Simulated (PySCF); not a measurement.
Gas-phase reaction: HBNH + N₂H₂ = H₂BNH₂ + N₂

Energies from PySCF, thermal terms from the rigid-rotor harmonic-oscillator model, ideal gas at 1 bar. † marks an energy on the PBE0/def2-TZVP geometry and frequencies; other levels use their own. CCSD(T) freezes the core. 6-31G* has spherical d functions here. All species are closed-shell singlets. B3LYP is the form with VWN-RPA correlation. HBNH, H₂BNH₂: computed as isolated molecules; such fragments, hydroxides, amides, oligomers or adducts are transient or little studied in the gas. CCSD(T) isn't extrapolated to the basis-set limit; its ΔH°(298 K) is -342.0 kJ in def2-SVP and -339.1 kJ in def2-TZVPP. The harmonic model lacks anharmonicity and excited electronic states, which grow with temperature; levels with a mode under 35 cm⁻¹ are left out.

ΔH° and ΔS° at 298 K: B3LYP/6-31G* -328 kJ, -8 J/K; B3LYP/def2-TZVP† -323 kJ, -8 J/K; CCSD(T)/def2-TZVPP† -339 kJ, -8 J/K; HF/def2-TZVP† -383 kJ, -8 J/K.

With the heat capacities included, give log10 K (1 bar) at 500, 600, 1200, 1600, 2500 K from B3LYP/6-31G*, B3LYP/def2-TZVP†, CCSD(T)/def2-TZVPP†, HF/def2-TZVP†.


```csv
T (K),B3LYP/6-31G*,B3LYP/def2-TZVP†,CCSD(T)/def2-TZVPP†,HF/def2-TZVP†
500,33.8,33.3,35.0,39.5
600,28.1,27.6,29.1,32.8
1200,13.8,13.5,14.3,16.2
1600,10.2,10.0,10.6,12.0
2500,6.4,6.2,6.6,7.5
```
